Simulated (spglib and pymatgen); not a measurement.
```cif
data_Ca2Cu4O8Sr2
_chemical_formula_sum 'Sr2 Ca2 Cu4 O8'
_space_group_name_H-M_alt 'Amm2'
_space_group_IT_number 38
_space_group_name_Hall 'A 2 -2'
_cell_length_a 3.93963
_cell_length_b 3.51044
_cell_length_c 16.08624
_cell_angle_alpha 90.000
_cell_angle_beta 90.000
_cell_angle_gamma 90.000
loop_
_space_group_symop_operation_xyz
  'x, y, z'
  '-x, -y, z'
  '-x, y, z'
  'x, -y, z'
  'x, y+1/2, z+1/2'
  '-x, -y+1/2, z+1/2'
  '-x, y+1/2, z+1/2'
  'x, -y+1/2, z+1/2'
loop_
_atom_site_label
_atom_site_type_symbol
_atom_site_symmetry_multiplicity
_atom_site_Wyckoff_symbol
_atom_site_fract_x
_atom_site_fract_y
_atom_site_fract_z
_atom_site_occupancy
Sr1 Sr 2 b 0.50000 0.50000 0.83020 1
Ca1 Ca 2 a 0.00000 0.00000 0.66870 1
Cu1 Cu 2 b 0.50000 0.50000 0.56290 1
Cu2 Cu 2 a 0.00000 0.00000 0.93800 1
O1 O 2 b 0.50000 0.50000 0.44500 1
O2 O 2 a 0.00000 0.00000 0.05930 1
O3 O 2 b 0.50000 0.50000 0.67950 1
O4 O 2 a 0.00000 0.00000 0.81640 1
```

Task: With the formal charges Sr +2, Ca +2, Cu +2, O -2, give the electrostatic site potentials and the Ewald energy per formula unit.

Result: Ewald energy -174.61 eV per SrCa(CuO2)2 (-16847 kJ/mol). Potentials: Sr (2b) -19.77 V, Ca (2a) -20.64 V, Cu (2b) -24.33 V, Cu (2a) -23.17 V, O (2b at 0.500, 0.500, 0.445) 23.71 V, O (2a at 0.000, 0.000, 0.059) 23.04 V, O (2b at 0.500, 0.500, 0.679) 19.80 V, O (2a at 0.000, 0.000, 0.816) 20.14 V (zero of potential: the cell average). This is the point-charge term alone, without repulsion, polarisation or covalency.

Coordinates from mp-1218417 of the Materials Project (computed, not measured). By spglib and pymatgen, symprec 0.01 Å.
